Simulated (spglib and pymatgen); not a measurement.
```cif
data_Rb8S4
_chemical_formula_sum 'Rb8 S4'
_space_group_name_H-M_alt 'Pnma'
_space_group_IT_number 62
_space_group_name_Hall '-P 2ac 2n'
_cell_length_a 8.30578
_cell_length_b 5.10033
_cell_length_c 10.01336
_cell_angle_alpha 90.000
_cell_angle_beta 90.000
_cell_angle_gamma 90.000
loop_
_atom_site_label
_atom_site_type_symbol
_atom_site_symmetry_multiplicity
_atom_site_Wyckoff_symbol
_atom_site_fract_x
_atom_site_fract_y
_atom_site_fract_z
_atom_site_occupancy
Rb1 Rb 4 c 0.02248 0.25000 0.82835 1
Rb2 Rb 4 c 0.14647 0.25000 0.42494 1
S1 S 4 c 0.24834 0.25000 0.11126 1
```

Question: Describe the stacking of atomic layers parallel to (010) and the surface mesh of an ideal cut.

Answer: Surface mesh 8.306 Å × 10.013 Å, angle 90.0°, area 83.17 Å². The stacking repeats (up to a lateral shift) every 5.100 Å. Layers (atoms within 0.1 Å grouped), per mesh:

| layer | height (Å) | atoms | formal charge | gap to next (Å) |
|---|---|---|---|---|
| 1 | 0.00 | Rb4 S2 | 0 | 2.55 |
| 2 | 2.55 | Rb4 S2 | 0 | 2.55 |

With formal charges Rb +1, S -2: every layer is neutral, Tasker type I (non-polar).

Structure: Materials Project mp-1102384, relaxed with DFT. (spglib and pymatgen; tolerance 0.01 Å.)
